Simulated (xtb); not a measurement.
HCl2Ge, charge +1, singlet, geometry from GFN2-xTB (a state made from the parent by changing its charge); GFN2-xTB in xtb.

Here is a job for xtb.
```
$ xtb mol.xyz --gfn 2 --chrg 1 --json

# file mol.xyz
4

Cl    -0.52926853    -1.75353596     0.00950128
Ge     0.51023595     0.00349385     0.01673165
Cl    -0.55166456     1.74622465    -0.03833428
H      2.04831220     0.01248926    -0.04525172
```

Question: What does xtb print? Leave out banner, timings and long lists.

Answer: 
```
   ID    Z sym.   atoms
    1   17 Cl     1, 3
    2   32 Ge     2
    3    1 H      4

           -------------------------------------------------
          |                Calculation Setup                |
           -------------------------------------------------

           -------------------------------------------------
          |                 G F N 2 - x T B                 |
           -------------------------------------------------

          ...................................................
          :                      SETUP                      :
          :.................................................:
          :  # basis functions                  31          :
          :  # atomic orbitals                  28          :
          :  # shells                           10          :
          :  # electrons                        18          :
          :  max. iterations                   250          :
          :  Hamiltonian                  GFN2-xTB          :
          :  restarted?                      false          :
          :  GBSA solvation                  false          :
          :  PC potential                    false          :
          :  electronic temp.          300.0000000     K    :
          :  accuracy                    1.0000000          :
          :  -> integral cutoff          0.2500000E+02      :
          :  -> integral neglect         0.1000000E-07      :
          :  -> SCF convergence          0.1000000E-05 Eh   :
          :  -> wf. convergence          0.1000000E-03 e    :
          :  Broyden damping             0.4000000          :
          :  net charge                          1          :
          :  unpaired electrons                  0          :
          ...................................................

 iter      E             dE          RMSdq      gap      omega  full diag
   1     -9.0217634 -0.902176E+01  0.392E+01    1.12       0.0  T
   2     -9.0663562 -0.445928E-01  0.271E+01    6.62       1.0  T
   3    -11.1577571 -0.209140E+01  0.159E+01    4.26       1.0  T
   4    -11.1458730  0.118841E-01  0.163E+01    4.05       1.0  T
   5    -11.1639243 -0.180513E-01  0.183E+00    4.27       1.0  T
   6    -11.1587864  0.513781E-02  0.274E+00    4.79       1.0  T
   7    -11.1583411  0.445380E-03  0.278E+00    4.79       1.0  T
   8    -11.1595427 -0.120160E-02  0.249E+00    4.04       1.0  T
   9    -11.1690370 -0.949433E-02  0.126E+00    4.23       1.0  T
[...]
         :: total energy             -11.157119093776 Eh    ::
[...]
        20                         -0.2071492              -5.6368
       ...                                ...                  ...
        28                          0.9004048              24.5013
      -------------------------------------------------------------
                  HL-Gap            0.1623570 Eh            4.4180 eV
             Fermi-level           -0.5795695 Eh          -15.7709 eV

     #   Z          covCN         q      C6AA      α(0)
     1  17 Cl       0.819     0.224    92.654    14.725
     2  32 Ge       2.565     0.325   214.911    28.699
     3  17 Cl       0.819     0.224    92.654    14.725
     4   1 H        0.927     0.228     0.968     1.539

 Mol. C6AA /au·bohr⁶  :       1203.078869
 Mol. C8AA /au·bohr⁸  :      71185.039537
 Mol. α(0) /au        :         59.687416

Wiberg/Mayer (AO) data.
largest (>0.10) Wiberg bond orders for each atom

 ---------------------------------------------------------------------------
     #   Z sym  total        # sym  WBO       # sym  WBO       # sym  WBO
 ---------------------------------------------------------------------------
     1  17 Cl   1.834 --     2 Ge   1.546     4 H    0.150     3 Cl   0.139
     2  32 Ge   3.740 --     3 Cl   1.546     1 Cl   1.546     4 H    0.649
     3  17 Cl   1.834 --     2 Ge   1.546     4 H    0.150     1 Cl   0.139
     4   1 H    0.948 --     2 Ge   0.649     3 Cl   0.150     1 Cl   0.150
 ---------------------------------------------------------------------------

Topologies differ in total number of bonds
Writing topology from bond orders to xtbtopo.mol

molecular dipole:
                 x           y           z       tot (Debye)
 q only:        0.738       0.004      -0.021
   full:        0.574       0.004       0.001       1.459
molecular quadrupole (traceless):
                xx          xy          yy          xz          yz          zz
 q only:        1.734      -0.008       2.800      -0.079      -0.101      -4.534
  q+dip:        1.672      -0.026       5.615      -0.027      -0.177      -7.288
   full:        0.160      -0.019       3.288       0.047      -0.092      -3.448

           -------------------------------------------------
          | TOTAL ENERGY              -11.157119093776 Eh   |
          | GRADIENT NORM               0.003359438590 Eh/α |
          | HOMO-LUMO GAP               4.417958782293 eV   |
           -------------------------------------------------

normal termination of xtb
```
